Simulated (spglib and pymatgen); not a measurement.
Total pair distribution g(r) of the ideal crystal, all pairs weighted alike, broadened by a Gaussian of σ = 0.08 Å:

| r (Å) | g(r) |
|---|---|
| 1.8 | 0.00 |
| 1.9 | 0.16 |
| 2.0 | 1.52 |
| 2.1 | 3.14 |
| 2.2 | 1.44 |
| 2.3 | 0.15 |
| 2.4 | 0.00 |
| 2.5 | 0.01 |
| 2.6 | 0.19 |
| 2.7 | 1.06 |
| 2.8 | 2.25 |
| 2.9 | 3.17 |
| 3.0 | 3.02 |
| 3.1 | 1.80 |
| 3.2 | 0.71 |
| 3.3 | 0.33 |
| 3.4 | 0.50 |
| 3.5 | 0.65 |
| 3.6 | 0.87 |
| 3.7 | 0.79 |
| 3.8 | 0.27 |
| 3.9 | 0.25 |
| 4.0 | 0.56 |
| 4.1 | 0.83 |
| 4.2 | 1.23 |
| 4.3 | 0.72 |
| 4.4 | 0.50 |
| 4.5 | 0.71 |
| 4.6 | 1.29 |
| 4.7 | 1.64 |
| 4.8 | 1.55 |
| 4.9 | 1.33 |
| 5.0 | 1.41 |
| 5.1 | 1.75 |
| 5.2 | 1.92 |
| 5.3 | 1.34 |
| 5.4 | 0.56 |
| 5.5 | 0.20 |
| 5.6 | 0.16 |
| 5.7 | 0.44 |
| 5.8 | 0.80 |
| 5.9 | 0.89 |
| 6.0 | 1.00 |

Q: To which candidate does the pair distribution belong?
(A) ZrPbO3, Pba2 (No. 32), a = 6.0423 Å, b = 11.9561 Å, c = 8.3861 Å, α = β = γ = 90.00°
(B) SrZrO3, P4/mbm (No. 127), a = b = 5.7830 Å, c = 4.1852 Å, α = β = γ = 90.00°
(C) SrZrO3, P2₁3 (No. 198), a = b = c = 8.3967 Å, α = β = γ = 90.00°
(D) Zr6P2O, C2/m (No. 12), a = 10.8161 Å, b = 3.5321 Å, c = 8.3780 Å, α = γ = 90.00°, β = 91.96°

A: C, SrZrO3, P2₁3 (No. 198), a = b = c = 8.3967 Å, α = β = γ = 90.00°

Other candidates: ZrPbO3, DFT-relaxed, Materials Project mp-647557; Zr6P2O, DFT-relaxed, Materials Project mp-1215342; SrZrO3, DFT-relaxed, Materials Project mp-1020622.

The structure is the DFT-relaxed one (GGA, GGA+U or r2SCAN) of Materials Project entry mp-557203. By spglib and pymatgen, symprec 0.01 Å.
